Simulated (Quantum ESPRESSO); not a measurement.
**Cs₂RbLaCl₆ (Fm-3m) under strain**

```
CELL_PARAMETERS angstrom
      0.00000     5.92812     5.92812
      5.92812     0.00000     5.92812
      5.92812     5.92812     0.00000
ATOMIC_POSITIONS crystal
  Cs 0.75000 0.75000 0.75000
  Cs 0.25000 0.25000 0.25000
  Rb 0.50000 0.50000 0.50000
  La 0.00000 0.00000 0.00000
  Cl 0.76582 0.23418 0.23418
  Cl 0.23418 0.76582 0.76582
  Cl 0.23418 0.76582 0.23418
  Cl 0.76582 0.23418 0.76582
  Cl 0.23418 0.23418 0.76582
  Cl 0.76582 0.76582 0.23418
```
The geometry is a computed Materials Project entry, not a measured one. It is Cs2RbLaCl6 in Fm-3m; whether this form has been observed was not checked. Stability against distortions was not tested. The run has no spin polarisation.

Isotropic strain: all lattice vectors are scaled together, so the volume changes by about three times as much; fractional positions kept.

Method: field gradients by a PBE PAW density (pw.x of a modified build of Quantum ESPRESSO, JTH datasets) with the all-electron reconstruction of Petrilli and co-workers, 30 Ha, k-mesh 4×4×4 through Γ. Values are those of the named site's first atom. Cores are frozen. Against all-electron runs on small test molecules, this scheme's |Vzz| missed by −3 to −9 % on Cl. Cs, Rb, La had no test against all-electron runs. Spin–orbit coupling is left out, a limit on Cs, La. Static lattice: thermal averaging is not included.

Unchanged cell: Vzz Cl (a.u.) = 0.120.

How do these values move along the path (lattice scale factor: 0.98, 1.02)?


```csv
lattice scale factor,Vzz Cl (a.u.)
0.98,0.021
1,0.120
1.02,0.212
```
